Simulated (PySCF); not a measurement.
Gas-phase reaction: 2 BF + 4 OH = B(OH)₃ + BF₂OH

Computed with PySCF (xtb for GFN2) and rigid-rotor harmonic-oscillator thermochemistry at 1 bar. † marks an energy on the PBE0/def2-TZVP geometry and frequencies; other levels use their own. 6-31G* has spherical d functions here. Open shells (unrestricted): OH (multiplicity 2); the rest are closed-shell singlets. GFN2 has no spin-polarisation term. Spin-orbit splitting is ignored; it lowers the true energy and changes the entropy of OH. B3LYP is the form with VWN-RPA correlation. BF₂OH: computed as isolated molecules; such fragments, hydroxides, amides, oligomers or adducts are transient or little studied in the gas.

```json
[
 {"level": "B3LYP/6-31G*", "ΔH°(298 K), kJ": "-2028"},
 {"level": "GFN2-xTB", "ΔH°(298 K), kJ": "-2574"},
 {"level": "HF/6-31G*", "ΔH°(298 K), kJ": "(withheld)"},
 {"level": "M06-2X/def2-TZVP†", "ΔH°(298 K), kJ": "-2081"},
 {"level": "PBE/def2-SVP", "ΔH°(298 K), kJ": "(withheld)"},
 {"level": "PBE0/def2-QZVP†", "ΔH°(298 K), kJ": "(withheld)"},
 {"level": "ωB97X-V/def2-TZVP†", "ΔH°(298 K), kJ": "-2026"}
]
```

Problem. Complete the blanks.

Solution. 
- HF/6-31G*, ΔH°(298 K), kJ: -1612
- PBE/def2-SVP, ΔH°(298 K), kJ: -2168
- PBE0/def2-QZVP†, ΔH°(298 K), kJ: -2033
